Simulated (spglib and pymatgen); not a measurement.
```yaml
crystal:
  lattice:
    - [6.58846, 0.00000, 0.00000]
    - [0.00000, 6.92551, 0.00000]
    - [-1.03638, 0.00000, 7.08648]
  atoms:
    - { symbol: Tm, position: [0.13809, 0.85901, 0.82466] }
    - { symbol: Tm, position: [0.86191, 0.14099, 0.17534] }
    - { symbol: Tm, position: [0.86191, 0.35901, 0.67534] }
    - { symbol: Tm, position: [0.13809, 0.64099, 0.32466] }
    - { symbol: Se, position: [0.64849, 0.88044, 0.71024] }
    - { symbol: Se, position: [0.35151, 0.11956, 0.28976] }
    - { symbol: Se, position: [0.35151, 0.38044, 0.78976] }
    - { symbol: Se, position: [0.64849, 0.61956, 0.21024] }
    - { symbol: O, position: [0.82790, 0.46951, 0.35270] }
    - { symbol: O, position: [0.17210, 0.53049, 0.64730] }
    - { symbol: O, position: [0.17210, 0.96951, 0.14730] }
    - { symbol: O, position: [0.82790, 0.03049, 0.85270] }
    - { symbol: O, position: [0.17398, 0.19228, 0.77914] }
    - { symbol: O, position: [0.82602, 0.80772, 0.22086] }
    - { symbol: O, position: [0.82602, 0.69228, 0.72086] }
    - { symbol: O, position: [0.17398, 0.30772, 0.27914] }
    - { symbol: O, position: [0.48176, 0.81393, 0.86108] }
    - { symbol: O, position: [0.51824, 0.18607, 0.13892] }
    - { symbol: O, position: [0.51824, 0.31393, 0.63892] }
    - { symbol: O, position: [0.48176, 0.68607, 0.36108] }
    - { symbol: F, position: [0.16528, 0.62044, 0.02623] }
    - { symbol: F, position: [0.83472, 0.37956, 0.97377] }
    - { symbol: F, position: [0.83472, 0.12044, 0.47377] }
    - { symbol: F, position: [0.16528, 0.87956, 0.52623] }
```

### Question
Give it as an XYZ file.

### Answer

```xyz
24
Lattice="6.5885 0.0000 0.0000 0.0000 6.9255 0.0000 -1.0364 0.0000 7.0865" Properties=species:S:1:pos:R:3 pbc="T T T"
Tm     0.0551     5.9491     5.8439
Tm     5.4969     0.9764     1.2425
Tm     4.9787     2.4863     4.7858
Tm     0.5733     4.4392     2.3007
Se     3.5365     6.0975     5.0331
Se     2.0156     0.8280     2.0534
Se     1.4974     2.6347     5.5966
Se     4.0547     4.2908     1.4899
O      5.0891     3.2516     2.4994
O      0.4630     3.6739     4.5871
O      0.9812     6.7144     1.0438
O      4.5709     0.2112     6.0426
O      0.3388     1.3316     5.5214
O      5.2133     5.5939     1.5651
O      4.6951     4.7944     5.1084
O      0.8570     2.1311     1.9781
O      2.2816     5.6369     6.1020
O      3.2704     1.2886     0.9845
O      2.7522     2.1741     4.5277
O      2.7998     4.7514     2.5588
F      1.0618     4.2969     0.1859
F      4.4903     2.6286     6.9006
F      5.0085     0.8341     3.3574
F      0.5436     6.0914     3.7291
```

Coordinates from mp-557457 of the Materials Project (computed, not measured). By spglib and pymatgen, symprec 0.01 Å.
